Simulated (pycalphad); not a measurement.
All values are pycalphad results on the COST 507 light-alloy database (1999) (1 atm), not direct measurements. The database dates from 1999; later assessments differ in places, in temperatures and in the compounds included. Phase fractions are per mole of atoms.

Q: Give the equilibrium state of Al-75.8Ti (at.%) at 1440 K.

A: hcp, fraction 0.844, with 75.5 Ti at.%; bcc, fraction 0.156, with 77.2 Ti at.%.

Q: Give the equilibrium state of Al-75.8Ti (at.%) at 1360 K.

A: ALM_D019, fraction 0.607, with 74.8 Ti at.%; hcp, fraction 0.393, with 77.4 Ti at.%.

Database names, with the compositions (at.%) that they take in these runs: ALM_D019: Ti 75 Al 24.
